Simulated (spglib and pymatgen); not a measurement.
# TbGe2Pt structure problem

```
TbGe2Pt
1.0
   -2.17393     4.35116     8.17327
    2.17393    -4.35116     8.17327
    2.17393     4.35116    -8.17327
Tb Ge Pt
4 8 4
Direct
  0.70199   0.70199   0.00000
  0.29801   0.29801   0.00000
  0.26485   0.50000   0.76485
  0.73515   0.50000   0.23515
  0.04885   0.69971   0.34914
  0.95115   0.30029   0.65086
  0.35057   0.69971   0.65086
  0.64943   0.30029   0.34914
  0.57426   0.07426   0.50000
  0.42574   0.92574   0.50000
  0.92706   0.92706   0.00000
  0.07294   0.07294   0.00000
  0.60411   0.85152   0.75259
  0.39589   0.14848   0.24741
  0.09893   0.85152   0.24741
  0.90107   0.14848   0.75259
```

Problem. Compute the reciprocal basis b1, b2, b3 (a_i·b_j = 2π δ_ij).

Solution. rows in 1/Å:
```
0.0000  0.7220  0.3844
1.4451  0.0000  0.3844
1.4451  0.7220  0.0000
```

Zone volume 0.8021 Å⁻³.

Problem. How many irreducible k-points remain of a Γ-centred 6×6×6 mesh, with time reversal?

Solution. 46 of 216.

Structure: Materials Project mp-20054, relaxed with DFT. Analysis: spglib and pymatgen, 0.01 Å.
